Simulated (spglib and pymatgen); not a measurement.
Total pair distribution g(r) of the ideal crystal, all pairs weighted alike, broadened by a Gaussian of σ = 0.08 Å:

```
r (Å) | g(r)
      1.3 |  0.00
      1.4 |  0.04
      1.5 | ####### 0.62
      1.6 | ############################ 2.36
      1.7 | ######################## 1.99
      1.8 | ##### 0.38
      1.9 |  0.03
      2.0 | ### 0.26
      2.1 | ############# 1.05
      2.2 | ########### 0.89
      2.3 | ## 0.16
      2.4 |  0.01
      2.5 | # 0.11
      2.6 | ########### 0.95
      2.7 | ########################### 2.24
      2.8 | ############################## 2.51
      2.9 | ######################## 1.99
      3.0 | ###################### 1.87
      3.1 | ############### 1.23
      3.2 | ######## 0.63
      3.3 | ########## 0.85
      3.4 | ######## 0.68
      3.5 | ######## 0.65
      3.6 | ######## 0.64
      3.7 | ########## 0.80
      3.8 | ####### 0.58
      3.9 | ######### 0.72
      4.0 | ######### 0.78
      4.1 | ############## 1.17
      4.2 | ############### 1.27
      4.3 | ########## 0.82
      4.4 | ############## 1.17
      4.5 | ########### 0.90
      4.6 | ### 0.25
      4.7 | ####### 0.58
      4.8 | ################# 1.44
      4.9 | ####################### 1.90
      5.0 | ###################### 1.88
      5.1 | ################## 1.46
      5.2 | ########### 0.91
      5.3 | ##### 0.42
      5.4 | ## 0.20
      5.5 | ##### 0.44
      5.6 | ############ 0.98
      5.7 | ################## 1.46
      5.8 | ############### 1.28
      5.9 | ############### 1.29
      6.0 | ########## 0.82
```

Question: Pick the candidate that matches the pair distribution.
(A) LiSc(SiO3)2, C2/c (No. 15), a = 9.9489 Å, b = 9.0664 Å, c = 5.4137 Å, α = γ = 90.00°, β = 110.68°
(B) K6Cu(SiO4)2, P-1 (No. 2), a = 6.2823 Å, b = 6.7515 Å, c = 7.6147 Å, α = 83.46°, β = 87.66°, γ = 69.85°
(C) K3ScSi2O7, P6₃/mmc (No. 194), a = b = 5.6808 Å, c = 13.8442 Å, α = β = 90.00°, γ = 120.00°
(D) K2Ti(SiO3)3, P6₃/m (No. 176), a = b = 6.8702 Å, c = 10.0794 Å, α = β = 90.00°, γ = 120.00°

Answer: C, K3ScSi2O7, P6₃/mmc (No. 194), a = b = 5.6808 Å, c = 13.8442 Å, α = β = 90.00°, γ = 120.00°

Other candidates: LiSc(SiO3)2, DFT-relaxed, Materials Project mp-6553; K6Cu(SiO4)2, DFT-relaxed, Materials Project mp-560675; K2Ti(SiO3)3, DFT-relaxed, Materials Project mp-6810.

Structure: Materials Project mp-557577, relaxed with DFT. Analysis: spglib and pymatgen, 0.01 Å.
